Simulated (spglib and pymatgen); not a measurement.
**IrF$_{4}$ structure problem**

IrF$_{4}$: orthorhombic, a = 9.2288 Å, b = 9.7359 Å, c = 5.6617 Å, α = 90.00°, β = 90.00°, γ = 90.00°.

Problem. Compute d for (3 1 -2) and (232) and their interplanar angle.

Solution. d(3 1 -2) = 2.037 Å, d(232) = 1.936 Å, angle between normals 95.1°; both lie in the zone [8 -10 7].

Problem. Give the spacings of the planes (-2 3 0) and (233) and the angle between them.

Solution. d(-2 3 0) = 2.655 Å, d(233) = 1.538 Å, angle between normals 78.7°; both lie in the zone [3 2 -4].

Problem. Compute d for (032) and (1 1 -1) and their interplanar angle.

Solution. d(032) = 2.133 Å, d(1 1 -1) = 4.324 Å, angle between normals 106.5°; both lie in the zone [-5 2 -3].

Structure: Materials Project mp-13841, relaxed with DFT. Worked out with spglib and pymatgen to 0.01 Å.
